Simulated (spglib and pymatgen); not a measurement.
Simulated powder pattern, Cu Kα, λ = 1.54184 Å (kinematic, ideal powder, no thermal factors, no anomalous dispersion; the 14 strongest lines at most, above 1 %, up to 2θ = 90°):

```csv
2θ (°),I/Imax (%)
11.24,100
11.84,47
15.35,53
24.89,50
27.01,27
30.40,20
30.94,27
32.51,75
35.81,23
36.04,34
44.46,22
45.30,38
47.38,22
49.80,20
```

Q: Which structure gives this pattern?
A) Cu2H3ClO3, Pnma (No. 62), a = 6.0821 Å, b = 6.9531 Å, c = 9.1865 Å, α = β = γ = 90.00°
B) Cu2H3ClO3, P2₁/c (No. 14), a = 6.1799 Å, b = 6.8435 Å, c = 10.1489 Å, α = γ = 90.00°, β = 116.88°
C) CdH3Cl3O, Pnma (No. 62), a = 8.4916 Å, b = 4.0750 Å, c = 15.7479 Å, α = β = γ = 90.00°
D) CdH6C2O7, P1 (No. 1), a = 6.1593 Å, b = 6.7582 Å, c = 8.6328 Å, α = 72.67°, β = 73.15°, γ = 78.90°

A: C, CdH3Cl3O, Pnma (No. 62), a = 8.4916 Å, b = 4.0750 Å, c = 15.7479 Å, α = β = γ = 90.00°

Other candidates: Cu2H3ClO3, DFT-relaxed, Materials Project mp-510547; Cu2H3ClO3, DFT-relaxed, Materials Project mp-1181662; CdH6C2O7, DFT-relaxed, Materials Project mp-1198011.

The structure is the DFT-relaxed one (GGA, GGA+U or r2SCAN) of Materials Project entry mp-1194501. Worked out with spglib and pymatgen to 0.01 Å.
